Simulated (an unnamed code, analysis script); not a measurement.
## Easy axis and orbital moments of VO2: cost of one run

unnamed code; unnamed-code DFT on spinors with self-consistent spin-orbit coupling, moments typed along an axis; PBEsol+U, PAW set soft_1; PAW set soft_1. The cell holds 6 atoms.

The database entry behind the starting cell differs from later determinations by our own check (a about 0.6 % short), so it need not match the best structure at ambient conditions.

The input, input.yaml:

```yaml
crystal:
  lattice:
    - [4.53, 0.0, 0.0]
    - [0.0, 4.53, 0.0]
    - [0.0, 0.0, 2.869]
  atoms:
    - { symbol: V, position: [0.0, 0.0, 0.0], spin: 0.85, spin_axis: [0.707107, 0.707107, 0.0] }
    - { symbol: V, position: [0.5, 0.5, 0.5], spin: 0.85, spin_axis: [0.707107, 0.707107, 0.0] }
    - { symbol: O, position: [0.305, 0.305, 0.0] }
    - { symbol: O, position: [0.195, 0.805, 0.5] }
    - { symbol: O, position: [0.695, 0.695, 0.0] }
    - { symbol: O, position: [0.805, 0.195, 0.5] }
kpoints:
  mp_grid: { grid: [3, 3, 4] }
hamiltonian:
  xc: pbesol
  hubbard:
    projectors: ortho-atomic
    sites: [{ species: V, l: d, u_eff: 3.2 }]
  noncollinear_xc: multicollinear
  pseudopotentials: { kind: paw_fr, paw: { folder: soft_1 }, xc_functional: pbe }
scf:
  occupations: { method: fermi_dirac, width: 0.02 }
  max_iter: 120
  convergence: { dr2_threshold: 1.0e-08 }
basis:
  ecutwfc: 420.0
magnetization:
  noncollinear: true
  spin_orbit: true
output:
  hubbard: { sites: [{ species: V, l: d }] }
```

On the command line:

```console
dft run input.yaml --threads 1 --pin off --max-ram 2048MiB --backend cpu --events-out ev --progress --plain --runs-dir out
```

For reference, a run of the same kind (6 atoms, 18 k-points, 62 bands, 1,153 plane waves and two-component spinors; 22 SCF cycles) took 46 s and 0.53 GiB on the same hardware.

Q: Estimate wall time and peak memory on 1 thread of Arm Neoverse V2, shared host.

A cutoff of 420 eV is a sphere of radius 10.5 Å⁻¹, so a cell of 59 Å³ holds about V·G³/6π² = 1,151 plane waves. Symmetry cuts the 3×3×4 mesh from 36 to 12 points. The run has 12 k-points, 62 bands, 1,153 plane waves and two-component spinors. Taking the work of a cycle as k-points × spins × bands × plane waves, that is 0.67 times the reference, or 31 s at the reference's 22 cycles. The run needed 31 SCF cycles, which makes it about 43 s. One copy of the wavefunctions takes 0.026 GiB at 16 bytes a coefficient, against 0.038 GiB in the reference; grids, projectors and work arrays come on top. Measured: about 42 s, with a peak of 0.49 GiB. The estimate holds within 25 %.

[Logs and program files are shortened in this print: banners, set-up blocks, solver, clock and traceback lines can be left out without a mark of their own.]

[Logs are printed without paths, hosts, clocks, repeated set-up lines and the standing remarks that a program may print on its own settings, such as how far it seeks lower states.]

[Hosts, paths, dates, database ids (printed as entryN), source tags and the programs' standing remarks are cut or masked in the printed files.]
